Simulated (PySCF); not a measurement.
A homologous series of growing length: n-germane fluoro/fluoro. All species are isolated molecules in the gas phase. One relaxed conformer stands for each flexible species; it need not be the lowest. Strings in code marks are SMILES.

These are PBE-D3(BJ)/def2-TZVP // PBE-D3(BJ)/def2-SVP (PySCF) values and carry that method's errors. 

```csv
n,species,LUMO (eV)
2,`[F][GeH2][GeH2][F]` (F–Ge–Ge–F torsion 177°),-2.23
3,"`[F][GeH2][GeH2][GeH2][F]` (F–Ge–Ge–Ge torsion 178°, Ge–Ge–Ge–F torsion 178°)",-2.25
4,`[F][GeH2][GeH2][GeH2][GeH2][F]`,-2.19
5,`[F][GeH2][GeH2][GeH2][GeH2][GeH2][F]`,-2.31
6,`[F][GeH2][GeH2][GeH2][GeH2][GeH2][GeH2][F]`,-2.36
7,`[F][GeH2][GeH2][GeH2][GeH2][GeH2][GeH2][GeH2][F]`,-2.38
8,`[F][GeH2][GeH2][GeH2][GeH2][GeH2][GeH2][GeH2][GeH2][F]`,-2.41
9,`[F][GeH2][GeH2][GeH2][GeH2][GeH2][GeH2][GeH2][GeH2][GeH2][F]`,-2.43
```

Question: Fit the LUMO to a + b/n by least squares and give the limit of the infinite chain.

Answer: a = -2.44 eV and b = 0.53 eV, with a largest residual of 0.12 eV. The limit a is a rough one, since such series level off at large n.
